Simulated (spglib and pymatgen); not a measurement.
Space group P-62m (No. 189); a = 5.9871 Å, b = 5.9871 Å, c = 3.5392 Å, α = 90.00°, β = 90.00°, γ = 120.00°

| atom | site | symmetry | x | y | z |
|---|---|---|---|---|---|
| Co | 3f | m2m | 0.0000 | 0.2558 | 0.0000 |
| Co | 3g | m2m | 0.4023 | 0.4023 | 0.5000 |
| As | 2c | -6.. | 0.3333 | 0.6667 | 0.0000 |
| As | 1b | -62m | 0.0000 | 0.0000 | 0.5000 |

**Question.** List all atoms of the conventional cell.

**Answer.** 9 atoms, in fractional coordinates:

```csv
atom,x,y,z
Co,0.0000,0.2558,0.0000
Co,0.2558,0.0000,0.0000
Co,0.7442,0.7442,0.0000
Co,0.0000,0.5977,0.5000
Co,0.4023,0.4023,0.5000
Co,0.5977,0.0000,0.5000
As,0.3333,0.6667,0.0000
As,0.6667,0.3333,0.0000
As,0.0000,0.0000,0.5000
```

Coordinates from mp-1079254 of the Materials Project (computed, not measured). (spglib and pymatgen; tolerance 0.01 Å.)
